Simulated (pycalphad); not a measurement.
Source of the numbers: pycalphad with the COST 507 light-alloy database (1999); pressure 1 atm. The database dates from 1999; later assessments differ in places, in temperatures and in the compounds included. Amounts are mole fractions of atoms.

Give the equilibrium state of Al-6.24Sn-0.65Zn (at.%) at 860 K.

fcc, fraction 0.775, with 0.20 Sn, 0.39 Zn at.%; liquid, fraction 0.225, with 27.0 Sn, 1.5 Zn at.%.

Give the equilibrium state of Al-6.24Sn-0.65Zn (at.%) at 460 K.


```
T = 460.00 K, P = 101325 Pa, N = 1 mol of atoms
G = -14732 J/mol, H = 4253 J/mol, S = 41.27 J/(mol K)  (SER reference)
chemical potentials (J/mol): Al -13987, Sn -24616, Zn -26663
phase             fraction      x(Al)      x(Sn)      x(Zn)
FCC_A1              0.9372     0.9931   1.32e-05     0.0069
BCT_A5              0.0628     0.0058     0.9932     0.0010
```

FCC_A1 is fcc; BCT_A5 is bct (Sn).
